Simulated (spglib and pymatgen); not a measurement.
**Lu5Zr3(Ni4As3)4 structure problem**

```cif
data_As12Lu5Ni16Zr3
_chemical_formula_sum 'Lu5 Zr3 Ni16 As12'
_space_group_name_H-M_alt 'P-62m'
_space_group_IT_number 189
_space_group_name_Hall 'P -6 -2'
_cell_length_a 12.73060
_cell_length_b 12.73060
_cell_length_c 3.88301
_cell_angle_alpha 90.000
_cell_angle_beta 90.000
_cell_angle_gamma 120.000
loop_
_atom_site_label
_atom_site_type_symbol
_atom_site_symmetry_multiplicity
_atom_site_Wyckoff_symbol
_atom_site_fract_x
_atom_site_fract_y
_atom_site_fract_z
_atom_site_occupancy
Lu1 Lu 3 g 0.81900 0.81900 0.50000 1
Lu2 Lu 2 c 0.33333 0.66667 0.00000 1
Zr1 Zr 3 f 0.00000 0.56240 0.00000 1
Ni1 Ni 3 g 0.27680 0.27680 0.50000 1
Ni2 Ni 6 j 0.19110 0.37300 0.00000 1
Ni3 Ni 6 k 0.12210 0.48210 0.50000 1
Ni4 Ni 1 a 0.00000 0.00000 0.00000 1
As1 As 3 f 0.17660 0.17660 0.00000 1
As2 As 6 k 0.30830 0.48150 0.50000 1
As3 As 3 f 0.00000 0.35390 0.00000 1
```

### Question
Compute the powder pattern for neutron radiation (λ = 1.5401 Å).

### Answer
Simulated powder pattern, neutron, λ = 1.5401 Å (kinematic, ideal powder, no thermal factors, coherent scattering alone; the 30 strongest lines at most, above 1 %, up to 2θ = 90°):

```csv
2θ (°),I/Imax (%),hkl
21.30,11,(2 1 -3 0)
36.46,100,(2 2 -4 1)
37.33,11,(4 1 -5 0)
37.39,30,(3 1 -4 1)
43.38,8.7,(4 2 -6 0)
44.24,21,(4 1 -5 1)
45.77,18,(5 1 -6 0)
46.73,44,(0002)
47.36,40,(5 0 -5 1)
49.55,35,(6 0 -6 0)
50.28,13,(4 3 -7 0)
51.77,16,(5 1 -6 1)
55.92,10,(4 3 -7 1)
61.28,9.7,(4 1 -5 2)
65.66,9.0,(4 2 -6 2)
67.49,20,(5 1 -6 2)
68.58,12,(7 1 -8 1)
70.48,41,(6 0 -6 2)
71.07,16,(4 3 -7 2)
72.14,13,(6 3 -9 1)
74.44,9.1,(5 5 -10 0)
74.48,21,(7 2 -9 1)
79.64,17,(6 4 -10 1)
79.92,29,(2 2 -4 3)
80.49,9.3,(3 1 -4 3)
81.34,14,(7 3 -10 1)
83.56,15,(9 1 -10 0)+(6 5 -11 0)
85.00,8.4,(4 1 -5 3)
87.24,17,(5 0 -5 3)
88.08,22,(6 5 -11 1)+(9 1 -10 1)
```

The structure is the DFT-relaxed one (GGA, GGA+U or r2SCAN) of Materials Project entry mp-1196994. (spglib and pymatgen; tolerance 0.01 Å.)
